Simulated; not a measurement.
Consider Cr2O3 (Eskolaite), space group R-3c.

Symmetry: R-3c, No. 167, trigonal system. Conventional cell: a = 4.957 Å, b = 4.957 Å, c = 13.592 Å, α = 90.00°, β = 90.00°, γ = 120.00°. Nearest to Cr lie 6 O at 1.96 to 2.01 Å. O has 4 Cr at 1.96 to 2.01 Å nearest. Farther neighbours and most contacts between anions are not listed.

```
Cr O
1.0
     2.47850    1.43096    4.53077
    -2.47850    1.43096    4.53077
     0.00000   -2.86193    4.53077
Cr O
4 6
Direct
  0.34748 0.34748 0.34748
  0.15252 0.15252 0.15252
  0.65252 0.65252 0.65252
  0.84748 0.84748 0.84748
  0.55580 0.94420 0.25000
  0.25000 0.55580 0.94420
  0.94420 0.25000 0.55580
  0.44420 0.05580 0.75000
  0.75000 0.44420 0.05580
  0.05580 0.75000 0.44420
```

Level of theory: PBEsol with U = 3.5 eV on Cr d; plane-wave spin-polarised DFT, collinear, default PAW files, exchange couplings from one run's states. Settings: cutoff 420 eV, 8×8×8 k-mesh, Fermi-Dirac occupations, smearing width 0.05 eV, search for lower states off, 8×8×8 mesh for the sums, bands up to c92, rigid moments, PAW set soft 2, starting moments 2.4 -2.4 -2.4 2.4 0 0 0 0 0 0 μB. Functional: PBEsol with U = 3.5 eV on Cr d. Couplings at rigid moments, which can miss size and sign. The cell is a database entry; whether it is the phase that this substance takes at low temperature was not checked, so the results belong to this structure alone. The program's own search for lower states was off in the run that this rests on.

In doubt: couplings from runs with rigid moments are approximate, which bears on exchange couplings and what follows from them.

Predict the J_ij.

Overlap falls with distance, and the strongest term is that of the nearest shell. The strongest coupling is negative, which favours opposed moments, and the two atoms that it joins are opposed in this run. The largest J_ij, -6.07 meV, joins Cr and Cr at 2.65 Å; values above a tenth of it reach out to 3.65 Å.

Table of the J_ij, nearest shells first. Convention: E = -sum over ordered pairs i != j of J_ij e_i.e_j, unit vectors, each pair twice; J > 0 favours parallel moments.

```csv
from,to,distance (Å),count,J_ij (meV)
Cr1,Cr,2.65,1,-6.07
Cr1,Cr,2.89,3,-4.77
Cr1,Cr,3.42,3,2.45
Cr1,Cr,3.65,6,2.81
Cr1,Cr,4.15,1,0.101
Cr1,Cr,4.96,6,-0.0191
Cr1,Cr,5.36,6,0.00547
Cr1,Cr,5.62,6,-0.0306
Cr1,Cr,5.69,3,-0.0940
Cr1,Cr,5.74,3,-0.0164
Cr1,Cr,6.02,3,-0.0292
Cr1,Cr,6.16,6,-0.0216
Cr1,Cr,6.46,3,-0.439
Cr1,Cr,6.46,3,-0.0196
Cr1,Cr,6.80,2,0.00388
Cr1,Cr,7.02,3,-0.00551
Cr1,Cr,7.30,6,-0.0353
Cr1,Cr,7.54,3,-0.0056
Cr1,Cr,7.58,6,0.00134
Cr1,Cr,7.73,3,2.8e-4
Cr1,Cr,7.80,6,0.00148
Cr1,Cr,7.90,12,1.3e-4
```

Measured cost of this study's runs, whether or not they are used above (PBEsol+U, spin-polarised, Cr2O3, 10 atoms, k-mesh 8×8×8, cutoff 420 eV), all on 8 threads of Arm Neoverse V1, shared host:

| run | runs | wall time |
| --- | --- | --- |
| SCF | 6 | 10 to 33 s each |
| SCF, exchange couplings and bands, from a saved state | 7 | 94 s to 32 min each |
| SCF, exchange couplings and bands | 4 | 96 s to 1.9 min each |
| SCF and magnetic anisotropy, from a saved state | 1 | 1.9 min |

Each time is that of one step. Some steps read the files of earlier runs, which need not all be listed here.

[Logs and program files are shortened in this print: banners, set-up blocks, solver, clock and traceback lines can be left out without a mark of their own.]

[Logs are printed without paths, hosts, clocks, repeated set-up lines and the standing remarks that a program may print on its own settings, such as how far it seeks lower states.]

[Hosts, paths, dates, database ids (printed as entryN), source tags and the programs' standing remarks are cut or masked in the printed files.]

[Where a cell is said to come from a database of computed structures, the database is the Materials Project.]
